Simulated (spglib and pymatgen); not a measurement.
Space group C2/c (No. 15); a = 12.3163 Å, b = 12.8751 Å, c = 6.9625 Å, α = γ = 90.00°, β = 111.65°

| atom | site | symmetry | x | y | z |
|---|---|---|---|---|---|
| K | 4e | 2 | 0.0000 | 0.4850 | 0.2500 |
| Mg | 8f | 1 | 0.2853 | 0.1614 | 0.3748 |
| Mg | 4e | 2 | 0.0000 | 0.2406 | 0.7500 |
| V | 8f | 1 | 0.2359 | 0.3835 | 0.1220 |
| V | 4e | 2 | 0.0000 | 0.2118 | 0.2500 |
| Cu | 4e | 2 | 0.0000 | 0.0028 | 0.2500 |
| O | 8f | 1 | 0.3214 | 0.0053 | 0.3872 |
| O | 8f | 1 | 0.1083 | 0.1190 | 0.2678 |
| O | 8f | 1 | 0.0367 | 0.2844 | 0.4782 |
| O | 8f | 1 | 0.3877 | 0.3913 | 0.1772 |
| O | 8f | 1 | 0.2146 | 0.3135 | 0.3215 |
| O | 8f | 1 | 0.3411 | 0.1721 | 0.1217 |

**Question.** Treat the ions as point charges K +1, Mg +2, V +5, Cu +2, O -2: what are the Madelung potentials and the lattice sum per formula unit?

**Answer.** Ewald energy -812.83 eV per KMg3V3CuO12 (-78426 kJ/mol). Potentials: K (4e) -12.45 V, Mg (8f) -26.58 V, Mg (4e) -26.01 V, V (8f) -52.44 V, V (4e) -51.49 V, Cu (4e) -22.98 V, O (8f at 0.321, 0.005, 0.387) 25.11 V, O (8f at 0.108, 0.119, 0.268) 27.21 V, O (8f at 0.037, 0.284, 0.478) 25.33 V, O (8f at 0.388, 0.391, 0.177) 26.87 V, O (8f at 0.215, 0.314, 0.321) 26.65 V, O (8f at 0.341, 0.172, 0.122) 25.61 V (zero of potential: the cell average). This is the point-charge term alone, without repulsion, polarisation or covalency.

Coordinates from mp-1211434 of the Materials Project (computed, not measured). (spglib and pymatgen; tolerance 0.01 Å.)
